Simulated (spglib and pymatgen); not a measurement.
Given:

```yaml
crystal:
  lattice:
    - [3.70827, -3.67492, 0.00000]
    - [3.70827, 3.67492, 0.00000]
    - [-1.17763, 0.00000, 3.12335]
  atoms:
    - { symbol: Cu, position: [0.00000, 0.00000, 0.00000] }
    - { symbol: H, position: [0.77633, 0.45593, 0.06577] }
    - { symbol: H, position: [0.22367, 0.54407, 0.93423] }
    - { symbol: H, position: [0.54407, 0.22367, 0.93423] }
    - { symbol: H, position: [0.45593, 0.77633, 0.06577] }
    - { symbol: O, position: [0.26151, 0.73849, 0.00000] }
    - { symbol: O, position: [0.73849, 0.26151, 0.00000] }
    - { symbol: F, position: [0.22398, 0.22398, 0.82298] }
    - { symbol: F, position: [0.77602, 0.77602, 0.17702] }
```

Task: What is the symmetry of this crystal? Give space group, standard cell and sites.

Result: Monoclinic, point group 2/m, Pearson symbol mS18; the primitive cell holds 9 atoms. Sites, in one of the equivalent choices of origin:

Space group C2/m (No. 12); a = 7.417 Å, b = 7.350 Å, c = 3.338 Å, α = 90.00°, β = 110.66°, γ = 90.00°

```csv
atom,site,symmetry,x,y,z
Cu,2a,2/m,0.0000,0.0000,0.0000
H,8j,1,0.1161,0.3398,0.0658
O,4g,2,0.0000,0.2615,0.0000
F,4i,m,0.2760,0.5000,0.1770
```

The structure is the DFT-relaxed one (GGA, GGA+U or r2SCAN) of Materials Project entry mp-23795. Analysis: spglib and pymatgen, 0.01 Å.
